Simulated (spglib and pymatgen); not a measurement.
## Y: a form to analyse

A powder of Y is cubic.

Simulated powder pattern, Cu Kα, λ = 1.54184 Å (kinematic, ideal powder, no thermal factors, no anomalous dispersion; the 18 strongest lines at most, above 1 %, up to 2θ = 90°):

| 2θ (°) | I/Imax (%) |
|---|---|
| 30.33 | 100 |
| 35.17 | 51 |
| 50.58 | 35 |
| 60.13 | 42 |
| 63.10 | 12 |
| 74.34 | 5.6 |
| 82.35 | 17 |
| 84.98 | 16 |

Problem. Index the lines and give the lattice centring and cell parameters.

Solution. With 1/d² = (h² + k² + l²)/a², the values of sin²θ stand in the ratios 3 : 4 : 8 : 11 : 12 : 16 : 19 : 20. Centring F, a = 5.104 Å, b = 5.104 Å, c = 5.104 Å, α = 90.00°, β = 90.00°, γ = 90.00°. Lines: 30.33° (111), 35.17° (200), 50.58° (220), 60.13° (311), 63.10° (222), 74.34° (400), 82.35° (331), 84.98° (420). The structure behind the pattern has space group Fm-3m (No. 225); the lines alone need not fix it.

The structure is the DFT-relaxed one (GGA, GGA+U or r2SCAN) of Materials Project entry mp-9. Analysis: spglib and pymatgen, 0.01 Å.
